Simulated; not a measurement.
Relaxation of [Al(Me)2(OH)]+ (intended: bonds 2 Al–C, 1 Al–O, 6 C–H, 1 H–O; torsions set: C2-Al1-C6-H7 = 180 deg, C6-Al1-C2-H3 = 120 deg). Method: B3LYP (VWN5)/def2-TZVP, unrestricted as run.

Input for the program:
```yaml
crystal:
  periodic: [false, false, false]
  atoms:
    - { symbol: Al, position_ang: [0.313, -0.0776, 0.218] }
    - { symbol: C, position_ang: [-1.1829, -1.4042, 0.2094] }
    - { symbol: H, position_ang: [-0.8459, -2.3794, -0.1502] }
    - { symbol: H, position_ang: [-2.0223, -1.1042, -0.4202] }
    - { symbol: H, position_ang: [-1.5731, -1.571, 1.2174] }
    - { symbol: C, position_ang: [0.3205, 1.6288, -0.8224] }
    - { symbol: H, position_ang: [1.2436, 2.1903, -0.6597] }
    - { symbol: H, position_ang: [-0.4943, 2.2853, -0.5057] }
    - { symbol: H, position_ang: [0.2161, 1.4804, -1.8981] }
    - { symbol: O, position_ang: [1.6359, -0.4153, 1.1396] }
    - { symbol: H, position_ang: [2.3894, -0.6331, 1.6719] }
basis:
  gaussian: { orbitals: def2-TZVP }
hamiltonian:
  xc: b3lyp5
total_charge: 1
magnetization:
  spin_polarized: true
  initial_magnetization: 1
relax:
  f_tol: 0.004
  max_steps: 150
  escape_saddle: false
```

Output:

```
[...]
mean field: 0.94 GiB planned
mean field evaluation 32: about -10824.0673 eV, gradient 1.1e-2 eV
mean field -10824.06728662 eV, -397.7771359671 hartree, gradient 1.2e-5 eV, S^2 0.761608; 0 other end points of the search recorded, 0 dependent functions left out
the calculation of the forces begins
reference -10824.06754858 eV, -397.7771455938 hartree; 20, 19 occupied and 152, 153 virtual orbitals, 1078 factors
relax step   3: F+E_penalty+E_count = -10824.06728662 eV  Δ(F+E_penalty+E_count) = -8.124e-2 eV  max|allowed force component| = 3.678e-1 eV/Å  Δτ_max = 0.1375 Å  (40 SCF iters, accepted)
these checks for a lower state are left out or cut short: starts, cluster_reference, orbital_swaps, neighbouring_geometries, increment
integrals: 0.08 GiB planned
1078 factors; their error is unknown
mean field: 0.93 GiB planned
mean field -10824.07872694 eV, -397.7775563909 hartree, gradient 2.2e-5 eV, S^2 0.761717; 0 other end points of the search recorded, 0 dependent functions left out
the calculation of the forces begins
reference -10824.07898875 eV, -397.7775660123 hartree; 20, 19 occupied and 152, 153 virtual orbitals, 1078 factors
relax step   4: F+E_penalty+E_count = -10824.07872694 eV  Δ(F+E_penalty+E_count) = -1.144e-2 eV  max|allowed force component| = 1.145e-1 eV/Å  Δτ_max = 0.0926 Å  (35 SCF iters, accepted)
these checks for a lower state are left out or cut short: starts, cluster_reference, orbital_swaps, neighbouring_geometries, increment
integrals: 0.08 GiB planned
1078 factors; their error is unknown
mean field: 0.93 GiB planned
mean field -10824.08077559 eV, -397.7776316773 hartree, gradient 1.6e-5 eV, S^2 0.761835; 0 other end points of the search recorded, 0 dependent functions left out
the calculation of the forces begins
reference -10824.08103761 eV, -397.7776413065 hartree; 20, 19 occupied and 152, 153 virtual orbitals, 1078 factors
relax step   5: F+E_penalty+E_count = -10824.08077559 eV  Δ(F+E_penalty+E_count) = -2.049e-3 eV  max|allowed force component| = 1.668e-2 eV/Å  Δτ_max = 0.0322 Å  (35 SCF iters, accepted)
these checks for a lower state are left out or cut short: starts, cluster_reference, orbital_swaps, neighbouring_geometries, increment
integrals: 0.08 GiB planned
1078 factors; their error is unknown
mean field: 0.93 GiB planned
mean field -10824.08085506 eV, -397.7776345979 hartree, gradient 1.8e-5 eV, S^2 0.761815; 0 other end points of the search recorded, 0 dependent functions left out
the calculation of the forces begins
reference -10824.08111704 eV, -397.7776442255 hartree; 20, 19 occupied and 152, 153 virtual orbitals, 1078 factors
relax step   6: F+E_penalty+E_count = -10824.08085506 eV  Δ(F+E_penalty+E_count) = -7.947e-5 eV  max|allowed force component| = 1.477e-2 eV/Å  Δτ_max = 0.0052 Å  (36 SCF iters, accepted)
these checks for a lower state are left out or cut short: starts, cluster_reference, orbital_swaps, neighbouring_geometries, increment
integrals: 0.08 GiB planned
1078 factors; their error is unknown
mean field: 0.93 GiB planned
mean field evaluation 64: about -10824.0811 eV, gradient 2.0e-5 eV
mean field -10824.08105368 eV, -397.7776418970 hartree, gradient 2.0e-5 eV, S^2 0.761777; 0 other end points of the search recorded, 0 dependent functions left out
the calculation of the forces begins
reference -10824.08131573 eV, -397.7776515273 hartree; 20, 19 occupied and 152, 153 virtual orbitals, 1078 factors
relax step   7: F+E_penalty+E_count = -10824.08105368 eV  Δ(F+E_penalty+E_count) = -1.986e-4 eV  max|allowed force component| = 7.870e-3 eV/Å  Δτ_max = 0.0195 Å  (36 SCF iters, accepted)
these checks for a lower state are left out or cut short: starts, cluster_reference, orbital_swaps, neighbouring_geometries, increment
integrals: 0.08 GiB planned
1078 factors; their error is unknown
mean field: 0.94 GiB planned
mean field -10824.08105530 eV, -397.7776419566 hartree, gradient 5.5e-5 eV, S^2 0.761777; 0 other end points of the search recorded, 0 dependent functions left out
the calculation of the forces begins
reference -10824.08131735 eV, -397.7776515869 hartree; 20, 19 occupied and 152, 153 virtual orbitals, 1078 factors
relax step   8: F+E_penalty+E_count = -10824.08105530 eV  Δ(F+E_penalty+E_count) = -1.623e-6 eV  max|allowed force component| = 7.859e-3 eV/Å  Δτ_max = 0.0004 Å  (22 SCF iters, accepted)
these checks for a lower state are left out or cut short: starts, cluster_reference, orbital_swaps, neighbouring_geometries, increment
integrals: 0.08 GiB planned
1078 factors; their error is unknown
mean field: 0.93 GiB planned
mean field -10824.08109957 eV, -397.7776435835 hartree, gradient 1.5e-5 eV, S^2 0.761712; 0 other end points of the search recorded, 0 dependent functions left out
the calculation of the forces begins
reference -10824.08136164 eV, -397.7776532146 hartree; 20, 19 occupied and 152, 153 virtual orbitals, 1078 factors
relax step   9: F+E_penalty+E_count = -10824.08109957 eV  Δ(F+E_penalty+E_count) = -4.427e-5 eV  max|allowed force component| = 2.296e-2 eV/Å  Δτ_max = 0.0306 Å  (35 SCF iters, accepted)
these checks for a lower state are left out or cut short: starts, cluster_reference, orbital_swaps, neighbouring_geometries, increment
integrals: 0.08 GiB planned
1078 factors; their error is unknown
mean field: 0.93 GiB planned
mean field -10824.08111834 eV, -397.7776442732 hartree, gradient 8.8e-6 eV, S^2 0.761732; 0 other end points of the search recorded, 0 dependent functions left out
the calculation of the forces begins
reference -10824.08138044 eV, -397.7776539052 hartree; 20, 19 occupied and 152, 153 virtual orbitals, 1078 factors
relax step  10: F+E_penalty+E_count = -10824.08111834 eV  Δ(F+E_penalty+E_count) = -1.877e-5 eV  max|allowed force component| = 1.799e-2 eV/Å  Δτ_max = 0.0026 Å  (30 SCF iters, accepted)
these checks for a lower state are left out or cut short: starts, cluster_reference, orbital_swaps, neighbouring_geometries, increment
integrals: 0.08 GiB planned
1078 factors; their error is unknown
mean field: 0.94 GiB planned
mean field -10824.08112369 eV, -397.7776444700 hartree, gradient 1.9e-5 eV, S^2 0.761734; 0 other end points of the search recorded, 0 dependent functions left out
the calculation of the forces begins
reference -10824.08138577 eV, -397.7776541013 hartree; 20, 19 occupied and 152, 153 virtual orbitals, 1078 factors
relax step  11: F+E_penalty+E_count = -10824.08112369 eV  Δ(F+E_penalty+E_count) = -5.354e-6 eV  max|allowed force component| = 6.949e-3 eV/Å  Δτ_max = 0.0034 Å  (28 SCF iters, accepted)
these checks for a lower state are left out or cut short: starts, cluster_reference, orbital_swaps, neighbouring_geometries, increment
integrals: 0.08 GiB planned
1078 factors; their error is unknown
mean field: 0.93 GiB planned
mean field -10824.08112422 eV, -397.7776444893 hartree, gradient 9.0e-5 eV, S^2 0.761740; 0 other end points of the search recorded, 0 dependent functions left out
the calculation of the forces begins
reference -10824.08138630 eV, -397.7776541207 hartree; 20, 19 occupied and 152, 153 virtual orbitals, 1078 factors
relax step  12: F+E_penalty+E_count = -10824.08112422 eV  Δ(F+E_penalty+E_count) = -5.252e-7 eV  max|allowed force component| = 3.813e-3 eV/Å  Δτ_max = 0.0007 Å  (24 SCF iters, accepted)
integrals: 0.08 GiB planned
1078 factors; their error is unknown
mean field: 0.93 GiB planned
mean field evaluation 96: about -10818.2287 eV, gradient 3.7e1 eV
mean field -10824.08112422 eV, -397.7776444893 hartree, gradient 9.0e-5 eV, S^2 0.761740; 1 other end points of the search recorded, 0 dependent functions left out
the calculation of the forces begins
reference -10824.08138630 eV, -397.7776541207 hartree; 20, 19 occupied and 152, 153 virtual orbitals, 1078 factors
Total energy: -10824.08138630 eV, -397.7776541207 hartree
Atom 0 at     0.469677    -0.094689     0.311812 Å, force     0.003813    -0.001492     0.003539 eV/Å
Atom 1 at    -1.202399    -1.280221     0.120289 Å, force     0.000055     0.001355    -0.000426 eV/Å
Atom 2 at    -0.747195    -2.190721    -0.274120 Å, force     0.000290    -0.000537    -0.000320 eV/Å
Atom 3 at    -1.930880    -0.817455    -0.535969 Å, force    -0.000409    -0.000139    -0.000245 eV/Å
Atom 4 at    -1.507959    -1.346793     1.166273 Å, force     0.000046     0.000061     0.000471 eV/Å
Atom 5 at     0.182994     1.554502    -0.839477 Å, force    -0.001652    -0.002742     0.000930 eV/Å
Atom 6 at     1.132572     2.064313    -0.659524 Å, force     0.000466     0.000674    -0.000141 eV/Å
Atom 7 at    -0.684187     2.078117    -0.442287 Å, force     0.000520     0.000437    -0.001008 eV/Å
Atom 8 at     0.046661     1.218357    -1.865076 Å, force     0.000018     0.001125     0.000157 eV/Å
Atom 9 at     1.753349    -0.463637     1.233183 Å, force    -0.001513     0.001104    -0.002580 eV/Å
Atom 10 at     2.487367    -0.721772     1.784896 Å, force    -0.001635     0.000155    -0.000377 eV/Å
Dipole moment:    -0.213114     0.005557    -0.120748 e Å
```

Vibrations at the relaxed geometry, end of the output:

```
Atom 3 at    -1.930880    -0.817455    -0.535968 Å, force    -0.000424    -0.000150    -0.000241 eV/Å
Atom 4 at    -1.507959    -1.346793     1.166273 Å, force    -0.000012     0.000050     0.000487 eV/Å
Atom 5 at     0.182994     1.554502    -0.839477 Å, force    -0.001644    -0.002787     0.000975 eV/Å
Atom 6 at     1.132572     2.064313    -0.659524 Å, force     0.000467     0.000674    -0.000149 eV/Å
Atom 7 at    -0.684187     2.078117    -0.442287 Å, force     0.000506     0.000442    -0.001031 eV/Å
Atom 8 at     0.046661     1.218357    -1.865076 Å, force     0.000018     0.001159     0.000140 eV/Å
Atom 9 at     1.753349    -0.463637     1.233183 Å, force    -0.001507     0.001133    -0.002601 eV/Å
Atom 10 at     2.487367    -0.721772     1.784896 Å, force    -0.001636     0.000153    -0.000377 eV/Å
Dipole moment:    -0.213116     0.005557    -0.120749 e Å
Vibrations: 19.73 55.55 62.12 115.76 139.78 155.49 255.81 368.25 444.06 590.67 615.80 650.60 667.01 997.07 1001.19 1168.38 1377.50 1385.09 1417.87 1420.45 3027.74 3030.59 3146.19 3156.04 3180.71 3208.58 3972.13 cm⁻¹, zero-point energy 2.208789 eV
```

Outcome: the intended bonds are there; very flat minimum (lowest mode 20 cm⁻¹; its symmetry is not resolved). <S²> = 0.76. Bonds are judged by distance (1.2 times the sum of covalent radii, 1.32 for bridging hydrogen, 1.5 where pieces are held stiffly; atoms across a flat four-ring of two O, N, S or halogen bridges, and doubly bridged s-block atoms, are not joined).
